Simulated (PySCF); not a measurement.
Gas-phase reaction: TiCl4 + NH3 → TiCl3NH2 + HCl

Method: PySCF energies plus ideal-gas RRHO corrections (1 bar). † marks an energy on the PBE0/def2-TZVP geometry and frequencies; other levels use their own. 6-31G* has spherical d functions here. All species are closed-shell singlets. B3LYP is the form with VWN-RPA correlation. TiCl3NH2: computed as isolated molecules; such fragments, hydroxides, amides, oligomers or adducts are transient or little studied in the gas. The harmonic model lacks anharmonicity and excited electronic states, which grow with temperature; levels with a mode under 35 cm⁻¹ are left out. Soft modes under 120 cm⁻¹ make the harmonic entropy rough for TiCl4, TiCl3NH2.

ΔH° and ΔS° at 298 K: B3LYP/6-31G* 46 kJ, 31 J/K; B3LYP/def2-TZVP† 59 kJ, 32 J/K; BLYP/def2-TZVP† 62 kJ, 32 J/K.

Question: With the heat capacities included, give log10 K (1 bar) at 500, 800, 1000, 1200, 1600 K from B3LYP/6-31G*, B3LYP/def2-TZVP†, BLYP/def2-TZVP†.

Answer: 
```
T (K)  B3LYP/6-31G*  B3LYP/def2-TZVP†  BLYP/def2-TZVP†
-----  ------------  ----------------  ---------------
500            -3.1              -4.4             -4.8
800            -1.2              -2.0             -2.2
1000           -0.5              -1.1             -1.3
1200            0.0              -0.5             -0.7
1600            0.6               0.2              0.1
```
